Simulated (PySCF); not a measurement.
Job for PySCF: R-MP2/6-31G* on NaMg+, 2S+1 = 1, a spin state set in the input, which need not be the lowest, a point of a bond scan (R = 3.516 Å). Charge +1.

```python
from pyscf import gto, scf, dft, mp
from pyscf.data.elements import chemcore

mol = gto.M(
    atom='''
    Na    0.00000000    0.00000000    0.00000000
    Mg    0.00000000    0.00000000    3.51632900
    ''',
    basis='6-31g*',
    cart=True,
    charge=1, spin=0, verbose=3, max_memory=1800)
mf = scf.RHF(mol)
mf.conv_tol = 1e-8
mf.max_cycle = 100
mf.kernel()
if not mf.converged:
    mf = mf.newton().run(mf.mo_coeff, mf.mo_occ)
pt = mp.MP2(mf, frozen=chemcore(mol)).run()
```

The log:

```
converged SCF energy = -361.273436448129
E(RMP2) = -361.303566457369  E_corr = -0.0301300092403187
E(SCS-RMP2) = -361.30720659433  E_corr = -0.0337701462014058
```

The run converged.

Cost: about 0.14 core-seconds (a rough figure).
